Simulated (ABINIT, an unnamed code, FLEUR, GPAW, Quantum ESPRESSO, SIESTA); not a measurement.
## MnTlCl3 (P1, 5 atoms in the cell) computed with different codes at matched settings

Self-consistent single point.

```yaml
crystal:
  lattice:
    - [5.06927, 0.00000, 0.00000]
    - [0.00000, 5.06927, 0.00000]
    - [0.00000, 0.00000, 5.06927]
  atoms:
    - { symbol: Mn, position: [0.50016, 0.50794, 0.50706], spin: 4.0 }
    - { symbol: Tl, position: [0.99412, 0.99166, 0.99940] }
    - { symbol: Cl, position: [0.00832, 0.51239, 0.50600] }
    - { symbol: Cl, position: [0.52089, 0.98506, 0.49984] }
    - { symbol: Cl, position: [0.47650, 0.50294, 0.98770] }
```
(The spins are starting values, not results.)

All programs got the same cell, k-point mesh and kind of occupations, and the same starting moments (in the unnamed code's words: kpoints.mp_grid.grid = 3 3 3; magnetization.spin_polarized = true; scf.occupations.method = fermi_dirac; scf.occupations.width = 0.02 eV); potentials, basis and cutoffs are each program's usual ones.

```tsv
code	model	pressure (GPa)	largest force (eV/Å)	gap on the mesh (eV)	size of the net moment (μB/atom)	cutoff
FLEUR	LDA (Perdew-Zunger), all-electron FLAPW (FLEUR), scalar-relativistic valence	–	–	1.265	1.00	Kmax 3.9 1/bohr
unnamed code	LDA (PW92), PAW files made with PBE	-4.20	0.384	1.371	1.00	default
SIESTA	LDA PW92, numerical atomic orbitals DZP, PseudoDojo LDA standard norm-conserving potentials (rewritten from UPF to PSML)	-4.50	0.439	1.403	1.00	grid 400 Ry
ABINIT	LDA (PW92), PAW (JTH v2.0 LDA PAW)	-4.18	0.398	1.365	1.00	30 Ha
GPAW	LDA (Perdew-Wang 92), GPAW PAW datasets LDA (gpaw-data 1.0.1)	-4.06	0.395	1.325	1.00	850 eV
Quantum ESPRESSO	LDA (PZ), GBRV 1.5 ultrasoft (LDA) pseudopotentials	-4.26	0.387	1.380	1.00	50 Ry
```

Size of the force on each atom (eV/Å): Sizes of forces hide their directions.

```json
[
 {"code": "unnamed code", "Mn1": "0.158", "Tl2": "0.045", "Cl3": "0.217", "Cl4": "0.384", "Cl5": "0.319"},
 {"code": "SIESTA", "Mn1": "0.245", "Tl2": "0.039", "Cl3": "0.232", "Cl4": "0.439", "Cl5": "0.355"},
 {"code": "ABINIT", "Mn1": "0.171", "Tl2": "0.045", "Cl3": "0.213", "Cl4": "0.398", "Cl5": "0.318"},
 {"code": "GPAW", "Mn1": "0.172", "Tl2": "0.047", "Cl3": "0.219", "Cl4": "0.395", "Cl5": "0.326"},
 {"code": "Quantum ESPRESSO", "Mn1": "0.161", "Tl2": "0.046", "Cl3": "0.218", "Cl4": "0.387", "Cl5": "0.321"}
]
```

A dash marks a value that a program does not give, or that is left out as unsure.

Gaps are read on the mesh. Another mesh or the band path gives a smaller gap, so these values are not converged in the mesh.

The spread over the programs that give each value: pressure within 0.44 GPa; largest force within 0.055 eV/Å; gap on the mesh within 0.138 eV; size of the net moment within 0.00 μB/atom.

The starting cell comes from a database of computed structures (which also holds hypothetical and non-ambient phases and stackings), without a prior relaxation at this level. Its atoms were displaced at random from the sites of space group no. 221. On the unnamed code's run: Spin-orbit coupling is off. With one magnetic atom in the cell only a parallel order is possible. In the base run, with a pressure of about -4 GPa the cell is away from its equilibrium volume at this level. Another mesh or the band path of this cell gives a smaller gap, so this value is not converged in the mesh.

Question: Why do the programs differ, and what cannot be compared?

Answer: Differences of this kind can come from the potentials, where these differ, and from what each basis and cutoff leave unconverged. The zero of total energies and Fermi levels follows the potentials and each program's conventions, so they are not compared here. SIESTA uses small atom-centred bases, whose incompleteness enters pressures, forces and empty levels differently from a plane-wave cutoff. FLEUR treats all electrons, but the usual bases taken here (sphere radii, linearisation, local orbitals, empty states) were not tested for convergence, so the values are no reference for the others. The unnamed code's pressure is given at a fixed set of plane waves, as the other plane-wave codes print theirs. The same LDA comes in different parametrisations, which differ slightly. Site moments depend on each program's spheres or projections; the total moment of the cell does not. In the force vectors, SIESTA (by 0.080) lies more than 0.08 eV/Å from the median of the plane-wave programs.

Left out of this page: Elk (failed or unconverged).

The unnamed code is an electronic-structure program.

Keys are those of the unnamed code.
